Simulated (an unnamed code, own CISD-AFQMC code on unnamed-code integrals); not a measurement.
H2Si2, SMILES `[Si]=[SiH2]` (lower singlet) (charge 0, multiplicity 1). This singlet lies 0.44 eV below the relaxed triplet at the level composite: frozen-core CCSD(T) with HF/cc-pVQZ and the correlation energy extrapolated as X^-3 from cc-pVTZ and cc-pVQZ, plus phaseless AFQMC minus CCSD(T) in cc-pVTZ // B3LYP-D3(BJ)/def2-TZVP (unnamed code).

Cartesian coordinates (Å):
SMILES: [Si]=[SiH2]
```xyz
4

Si     2.0622     0.0221     0.0095
Si    -0.1362    -0.0468    -0.0007
H     -0.9249    -1.3033    -0.0052
H     -1.0024     1.1576    -0.0037
```
Charge 0, spin multiplicity 1.

Frozen-core correlation energies in cc-pVDZ at a geometry from B3LYP-D3(BJ)/def2-TZVP, on an HF energy of -578.91964 Ha (<S^2> = 0.00, restricted and unstable towards unrestricted orbitals). Wave-function levels are from the unnamed code, the walk from an own CISD-AFQMC code on the unnamed code integrals (time step 0.005/Ha, trial state from CCSD amplitudes, largest double 0.16).

| level | correlation energy (mHa) |
|---|---|
| MP2 | -171.2 |
| CCSD | -211.6 |
| CCSD(T) | -220.4 |
| CCSDTQ | -222.6 |

What correlation energy does phaseless AFQMC give, and where does it lie among these levels?

-221.2 ± 0.4 mHa (one standard error). AFQMC minus each level: MP2 -50.1 mHa, CCSD -9.7 mHa, CCSD(T) -0.8 mHa, CCSDTQ +1.3 mHa.
